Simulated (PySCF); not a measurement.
Gas-phase reaction: 2 GaH₃ + N₂ = 2 GaH + 2 NH₂

Energies from PySCF, thermal terms from the rigid-rotor harmonic-oscillator model, ideal gas at 1 bar. † marks an energy on the PBE0/def2-TZVP geometry and frequencies; other levels use their own. Open shells (unrestricted): NH₂ (multiplicity 2); the rest are closed-shell singlets. Ga: all electrons, no relativistic terms. GaH₃, GaH: computed as isolated molecules; such fragments, hydroxides, amides, oligomers or adducts are transient or little studied in the gas.

HF/def2-TZVP† gives ΔH°(298 K) = 392 kJ.

**Question.** What do M06-2X/def2-TZVP†, PBE0/def2-TZVP, PBE/def2-SVP give?

**Answer.** M06-2X/def2-TZVP†: 512 kJ; PBE0/def2-TZVP: 491 kJ; PBE/def2-SVP: 523 kJ. For scale, ΔH°(298 K) is 392 kJ at this level, 521 kJ at ωB97M-V/def2-TZVP†, and runs from 392 to 612 kJ over the 20 levels computed.
